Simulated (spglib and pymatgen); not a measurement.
```
Li7IN2
1.0
    6.32449    -3.64195     0.00000
    6.32449     3.64195     0.00000
   -4.18146     0.00000     5.95346
Li I N
14 2 4
Direct
  0.99080   0.99080   0.97620
  0.57240   0.93440   0.43050
  0.93440   0.57240   0.43050
  0.93570   0.93570   0.43370
  0.57880   0.57880   0.08150
  0.92430   0.57870   0.07630
  0.57870   0.92430   0.07630
  0.21380   0.78320   0.78520
  0.78320   0.21380   0.78520
  0.78710   0.78710   0.78300
  0.20530   0.20530   0.12150
  0.72860   0.21200   0.14940
  0.21200   0.72860   0.14940
  0.11860   0.11860   0.32200
  0.50710   0.50710   0.51570
  0.26990   0.26990   0.79720
  0.88120   0.88120   0.63740
  0.89070   0.35110   0.12660
  0.35110   0.89070   0.12660
  0.88850   0.88850   0.12500
```

Task: Give the reciprocal lattice vectors (with 2π) and the volume of the Brillouin zone.

Result: rows in 1/Å:
```
 0.4967  -0.8626   0.3489
 0.4967   0.8626   0.3489
 0.0000   0.0000   1.0554
```

Zone volume 0.9044 Å⁻³.

Task: Reduce the Γ-centred 6×6×6 Monkhorst–Pack mesh by symmetry and time reversal: how many points are left?

Result: 68 of 216.

Structure: Materials Project mp-675941, relaxed with DFT. By spglib and pymatgen, symprec 0.01 Å.
